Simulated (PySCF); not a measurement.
Gas-phase reaction: 2 Al(CH3)2F + 2 F + C4H8 (isobutene) ⇌ 2 AlF2 + 2 C4H10 (isobutane)

Computed with PySCF and rigid-rotor harmonic-oscillator thermochemistry at 1 bar. † marks an energy on the PBE0/def2-TZVP geometry and frequencies; other levels use their own. MP2 freezes the core. Open shells (unrestricted): F (multiplicity 2), AlF2 (multiplicity 2); the rest are closed-shell singlets. Spin-orbit splitting is ignored; it lowers the true energy and changes the entropy of F. B3LYP is the form with VWN-RPA correlation. Al(CH3)2F: computed as isolated molecules; such fragments, hydroxides, amides, oligomers or adducts are transient or little studied in the gas. MP2 isn't extrapolated to the basis-set limit.

```
level               ΔH°(298 K), kJ
------------------  --------------
B3LYP/def2-TZVP†              -732
BLYP/def2-TZVP†               -745
MP2/def2-TZVPP†                  …
PBE0/def2-TZVP                -747
r2SCAN/def2-TZVP†             -761
LDA/def2-TZVP†                   …
ωB97X-V/def2-TZVP†               …
```

**Question.** Complete the blanks.

**Answer.** 
- MP2/def2-TZVPP†, ΔH°(298 K), kJ: -818
- LDA/def2-TZVP†, ΔH°(298 K), kJ: -923
- ωB97X-V/def2-TZVP†, ΔH°(298 K), kJ: -744
